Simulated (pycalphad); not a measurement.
Solubility of Al in bcc W

Source of the numbers: pycalphad with the COST 507 light-alloy database (1999); pressure 1 atm. No gas phase is included, though pure Al would boil below 3050 K. These are 1990s assessments: newer ones move some temperatures and phases. Kinetics are ignored, which matters at the lower temperatures.

Each column gives the Al content (at.%) of the matrix in two-phase equilibrium with that one phase alone, all others suspended, so the columns of phases that are not stable there are metastable solubilities; "dissolved" means that the alloy named is a single phase.

```tsv
T (K)	against AL2W	against AL7W3	against AL77W23	stable phases of W-15Al (at.%)
500	dissolved	dissolved	dissolved	AL4W + bcc
820	dissolved	dissolved	dissolved	AL4W + bcc
1140	dissolved	dissolved	dissolved	AL4W + bcc
1460	dissolved	dissolved	dissolved	AL4W + bcc
1780	12	12	14	AL2W + bcc
2090	8.6	9.2	13	bcc + liquid
2410	7.1	7.7	12	bcc + liquid
2730	6.2	6.9	11	bcc + liquid
3050	5.6	6.3	10	bcc + liquid
```

Database names, with the compositions (at.%) that they take in these runs: AL2W: Al 67 W 33; AL7W3: Al 70 W 30; AL77W23: Al 77 W 23.
